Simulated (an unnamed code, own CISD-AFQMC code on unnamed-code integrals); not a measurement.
C2H4, SMILES `C=C` (excited triplet) (charge 0, multiplicity 3). This triplet is an excited state, 2.98 eV above the relaxed singlet at the level composite: frozen-core CCSD(T) with HF/cc-pVQZ and the correlation energy extrapolated as X^-3 from cc-pVTZ and cc-pVQZ, plus CCSDT(Q) minus CCSD(T) in cc-pVDZ // B3LYP-D3(BJ)/def2-TZVP (unnamed code).

Cartesian coordinates (Å):
```xyz
6

C      0.7218    -0.0053     0.0130
C     -0.7189     0.0628    -0.0192
H      1.3149     0.6862     0.6049
H      1.2729    -0.7509    -0.5533
H     -1.3345    -0.4883     0.6863
H     -1.2476     0.6681    -0.7503
```
Charge 0, spin multiplicity 3.

Frozen-core correlation energies in cc-pVDZ at a geometry from B3LYP-D3(BJ)/def2-TZVP, on an HF energy of -77.97147 Ha (<S^2> = 2.01). Wave-function levels are from the unnamed code, the walk from an own CISD-AFQMC code on the unnamed code integrals (time step 0.005/Ha, trial state from CCSD amplitudes, largest double 0.03).

```csv
level,correlation energy (mHa)
MP2,-235.3
CCSD,-271.5
CCSD(T),-277.8
CCSDT(Q),-278.9
```

Problem. What correlation energy does phaseless AFQMC give, and where does it lie among these levels?

Solution. -278.8 ± 0.1 mHa (one standard error). AFQMC minus each level: MP2 -43.5 mHa, CCSD -7.3 mHa, CCSD(T) -1.1 mHa, CCSDT(Q) +0.0 mHa.
